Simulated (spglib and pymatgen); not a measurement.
Space group Pnma (No. 62); a = 8.5337 Å, b = 5.3624 Å, c = 6.9410 Å, α = β = γ = 90.00°

```
atom  site  symmetry       x       y       z
----  ----  --------  ------  ------  ------
K       4c       .m.  0.1831  0.2500  0.1587
B       4c       .m.  0.0637  0.2500  0.6891
F       8d         1  0.0780  0.0363  0.8071
F       4c       .m.  0.0833  0.7500  0.3999
F       4c       .m.  0.1847  0.2500  0.5523
```

The cell is strained by -3 % along [110]; perpendicular directions and fractional coordinates are kept.

Problem. What space group results, and how do the sites split?

Solution. Monoclinic, point group 2/m (order 4, from 8), Pearson symbol mP24. (No energy is implied.) Sites in one of the equivalent settings:

Space group P2₁/c (No. 14); a = 5.3174 Å, b = 6.9410 Å, c = 8.3510 Å, α = 90.00°, β = 91.57°, γ = 90.00°

```
atom  site  symmetry       x       y       z
----  ----  --------  ------  ------  ------
K       4e         1  0.2500  0.1587  0.1831
B       4e         1  0.2500  0.6891  0.0637
F       4e         1  0.5363  0.3071  0.4220
F       4e         1  0.0363  0.8071  0.0780
F       4e         1  0.7500  0.3999  0.0833
F       4e         1  0.2500  0.5523  0.1847
```

The structure is the DFT-relaxed one (GGA, GGA+U or r2SCAN) of Materials Project entry mp-4929. Analysis: spglib and pymatgen, 0.01 Å.
